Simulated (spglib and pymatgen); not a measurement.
## Rb: a form to analyse

A powder of Rb is tetragonal.

Simulated powder pattern, Fe Kα, λ = 1.93735 Å (kinematic, ideal powder, no thermal factors, no anomalous dispersion; the 18 strongest lines at most, above 1 %, up to 2θ = 90°):

| 2θ (°) | I/Imax (%) |
|---|---|
| 26.73 | 100 |
| 30.15 | 19 |
| 31.36 | 34 |
| 44.06 | 27 |
| 44.95 | 13 |
| 51.49 | 17 |
| 53.07 | 32 |
| 55.07 | 14 |
| 65.45 | 4.3 |
| 70.71 | 14 |
| 71.77 | 6.6 |
| 72.02 | 6.5 |
| 73.72 | 6.1 |
| 74.37 | 6.0 |
| 80.40 | 4.9 |
| 82.29 | 9.3 |
| 85.32 | 4.3 |
| 89.06 | 8.0 |

Question: What lattice and cell parameters give these lines?

Answer: Centring I, a = b = 5.0683 Å, c = 7.4497 Å, α = β = γ = 90.00°. Lines: 26.73° (101), 30.15° (002), 31.36° (110), 44.06° (112), 44.95° (200), 51.49° (103), 53.07° (211), 55.07° (202), 65.45° (220), 70.71° (213), 71.77° (114), 72.02° (301), 73.72° (222), 74.37° (310), 80.40° (204), 82.29° (312), 85.32° (105), 89.06° (321). The structure behind the pattern has space group I4/mmm (No. 139); the lines alone need not fix it.

Coordinates from mp-975519 of the Materials Project (computed, not measured). Analysis: spglib and pymatgen, 0.01 Å.
